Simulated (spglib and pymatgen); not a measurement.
The cell below is in an arbitrary setting: basis, origin, orientation and order of atoms are not standard.

```cif
data_Ge2Ho2Sn2
_chemical_formula_sum 'Ge2 Ho2 Sn2'
_space_group_name_H-M_alt 'P 1'
_space_group_IT_number 1
_cell_length_a 5.82729
_cell_length_b 9.43487
_cell_length_c 9.43487
_cell_angle_alpha 25.791
_cell_angle_beta 82.312
_cell_angle_gamma 62.848
loop_
_space_group_symop_operation_xyz
  'x, y, z'
loop_
_atom_site_label
_atom_site_type_symbol
_atom_site_fract_x
_atom_site_fract_y
_atom_site_fract_z
_atom_site_occupancy
Ge1 Ge 0.07271 0.09144 0.36070 1
Ge2 Ge 0.36899 0.89702 0.75884 1
Ho1 Ho 0.78069 0.02947 0.71469 1
Ho2 Ho 0.66101 0.95899 0.40485 1
Sn1 Sn 0.48667 0.97050 0.06768 1
Sn2 Sn 0.95503 0.01796 0.05186 1
```

Q: Find the space group, the conventional cell and the occupied Wyckoff positions.

A: Orthorhombic, point group mmm, Pearson symbol oS12; the primitive cell holds 6 atoms. Sites, in one of the equivalent choices of origin:

Space group Cmcm (No. 63); a = 4.211 Å, b = 16.536 Å, c = 4.028 Å, α = 90.00°, β = 90.00°, γ = 90.00°

```tsv
atom	site	symmetry	x	y	z
Ho	4c	m2m	0.0000	0.0951	0.2500
Sn	4c	m2m	0.0000	0.7421	0.2500
Ge	4c	m2m	0.0000	0.4491	0.2500
```

Coordinates from mp-1077485 of the Materials Project (computed, not measured). By spglib and pymatgen, symprec 0.01 Å.
